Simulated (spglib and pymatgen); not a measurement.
# LuTl3: a form to analyse

Space group Pm-3m (No. 221); a = b = c = 4.6880 Å, α = β = γ = 90.00°

```
atom  site  symmetry       x       y       z
----  ----  --------  ------  ------  ------
Lu      1a      m-3m  0.0000  0.0000  0.0000
Tl      3c    4/mm.m  0.0000  0.5000  0.5000
```

Problem. List the strongest reflections for Cu Kα radiation (λ = 1.54184 Å).

Solution. Simulated powder pattern, Cu Kα, λ = 1.54184 Å (kinematic, ideal powder, no thermal factors, no anomalous dispersion; the 30 strongest lines at most, above 1 %, up to 2θ = 90°):

```tsv
2θ (°)	I/Imax (%)	hkl
33.10	100	(111)
38.40	51	(200)
55.44	36	(220)
66.10	43	(311)
69.45	12	(222)
82.26	6.0	(400)
```

Coordinates from mp-2060 of the Materials Project (computed, not measured). Worked out with spglib and pymatgen to 0.01 Å.
